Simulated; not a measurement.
## Habitual settings against a tight run: LaGa₃Cu (P1, 5 atoms in the cell)

Self-consistent single point.

```yaml
crystal:
  lattice:
    - [-2.12687, 2.12687, 5.26010]
    - [2.12687, -2.12687, 5.26010]
    - [2.12687, 2.12687, -5.26010]
  atoms:
    - { symbol: La, position: [0.00340, 0.99647, 0.99730] }
    - { symbol: Ga, position: [0.62503, 0.62975, 0.01087] }
    - { symbol: Ga, position: [0.37195, 0.37671, 0.99388] }
    - { symbol: Ga, position: [0.75155, 0.25288, 0.50504] }
    - { symbol: Cu, position: [0.24808, 0.74419, 0.49291] }
```

Computed with PBEsol, PAW files made with PBE (plane waves).

Base settings: basis.ecutwfc = 420 eV; kpoints.mp_grid.grid = 6 6 7; hamiltonian.xc = pbesol; hamiltonian.pseudopotentials = {kind: paw} (the program's default PAW files); scf.occupations.method = cold; scf.occupations.width = 0.1 eV.

Tight run (finer mesh or higher cutoff; not a proven limit): basis.ecutwfc: 420 eV → 590 eV; kpoints.mp_grid.grid: 6 6 7 → 9 9 10; scf.convergence.dr2_threshold: default (1e-07 eV) → 1e-09 eV. It gave Fermi level (on the code's own zero) 11.99 eV; pressure -2.06 GPa; largest force (vector length) 0.415 eV/Å.

Quick runs, as changes from the base:
- A: the base itself
- B: basis.ecutwfc: 420 eV → 210 eV; kpoints.mp_grid.grid: 6 6 7 → 8 8 8; hamiltonian.xc: pbesol → lda [LDA (PW92)]
- C: basis.ecutwfc: 420 eV → 250 eV; kpoints.mp_grid.grid: 6 6 7 → 1 1 1; scf.occupations.width: 0.1 eV → 0.2 eV; scf.convergence.dr2_threshold: default (1e-07 eV) → 0.0001 eV
- D: basis.ecutwfc: 420 eV → 295 eV; kpoints.mp_grid.grid: 6 6 7 → 4 4 4; hamiltonian.xc: pbesol → lda; scf.occupations.width: 0.1 eV → 0.136 eV [LDA (PW92)]
- E: basis.ecutwfc: 420 eV → 210 eV; kpoints.mp_grid.grid: 6 6 7 → 2 2 2; hamiltonian.xc: pbesol → lda; scf.occupations.method: cold → fermi_dirac; scf.occupations.width: 0.1 eV → 0.5 eV; scf.convergence.dr2_threshold: default (1e-07 eV) → 0.0001 eV [LDA (PW92)]
- F: basis.ecutwfc: 420 eV → 250 eV; kpoints.mp_grid.grid: 6 6 7 → 6 6 6; scf.occupations.method: cold → methfessel_paxton; scf.occupations.width: 0.1 eV → 0.2 eV

Energies are extrapolated to zero smearing width, which holds to low order in the width alone.

Dashes: energy of B, D, E, another energy zero; time of C, D, E, under 30 s.

† marks runs with another functional, U, potentials or spin treatment: their distance from the tight run is not a convergence error alone.

The count of work is k-points × plane waves × bands × iterations; it is no time. Core times come from one kind of shared machine and are given to one figure; runs under 30 s give none.

Pressures in the table are the program's without its Pulay estimate, at a fixed set of plane waves; the tight run's value above holds the estimate.

The starting cell comes from a database of computed structures (which also holds hypothetical and non-ambient phases and stackings), without a prior relaxation at this level. Its atoms were displaced at random from the sites of space group no. 119. Spin polarisation is off.

| run | energy less tight (meV/atom) | pressure less tight (GPa) | largest miss in a force vector (eV/Å) | count of work / tight | core time / tight (rough) |
|---|---|---|---|---|---|
| A | -0.2 | -0.04 | 0.017 | 0.16 | 0.2 |
| B† | – | -178.59 | 0.218 | 0.088 | 0.1 |
| C | 1676.9 | -53.98 | 1.571 | 0.00051 | – |
| D† | – | -12.16 | 0.173 | 0.026 | – |
| E† | – | -178.46 | 0.089 | 0.0024 | – |
| F | 909.3 | -52.24 | 0.081 | 0.10 | 0.1 |

Among the runs at the tight run's level, the energy misses run from 0.2 to 1676.9 meV/atom.

Keys are those of the program.
